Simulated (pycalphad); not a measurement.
An equivalent pycalphad script:

```python
from pycalphad import Database, equilibrium, calculate, variables as v
import numpy as np
db = Database('COST507.tdb')
comps = ['ZN', 'SN', 'VA']
phases = ['BCT_A5', 'HCP_ZN', 'LIQUID']
eq = equilibrium(db, comps, phases, {v.X('SN'): 0.809, v.T: np.arange(900, 299, -10), v.P: 101325, v.N: 1}, output=['HM', 'SM'])
```

Source of the numbers: pycalphad with the COST 507 light-alloy database (1999); pressure 1 atm. The data set is of 1999 and partly superseded. Amounts are mole fractions of atoms.

Results at three of the temperatures:

```
T = 680.00 K, P = 101325 Pa, N = 1 mol of atoms
G = -42460 J/mol, H = 19575 J/mol, S = 91.23 J/(mol K)  (SER reference)
chemical potentials (J/mol): Zn -38532, Sn -43387
phase             fraction      x(Zn)      x(Sn)
LIQUID              1.0000     0.1910     0.8090
```

```
T = 600.00 K, P = 101325 Pa, N = 1 mol of atoms
G = -35297 J/mol, H = 17372 J/mol, S = 87.78 J/(mol K)  (SER reference)
chemical potentials (J/mol): Zn -31117, Sn -36284
phase             fraction      x(Zn)      x(Sn)
LIQUID              1.0000     0.1910     0.8090
```

```
T = 420.00 K, P = 101325 Pa, N = 1 mol of atoms
G = -21343 J/mol, H = 3404 J/mol, S = 58.92 J/(mol K)  (SER reference)
chemical potentials (J/mol): Zn -18053, Sn -22120
phase             fraction      x(Zn)      x(Sn)
BCT_A5              0.8125     0.0043     0.9957
HCP_ZN              0.1875     0.9999   0.000147
```

Changes of the phase set, refined by bisection:

| T (K) | phases above | phases below |
|---|---|---|
| 502.6 | liquid | hcp (Zn) + liquid |
| 471.7 | hcp (Zn) + liquid | bct (Sn) + hcp (Zn) |

HCP_ZN is hcp (Zn); BCT_A5 is bct (Sn).
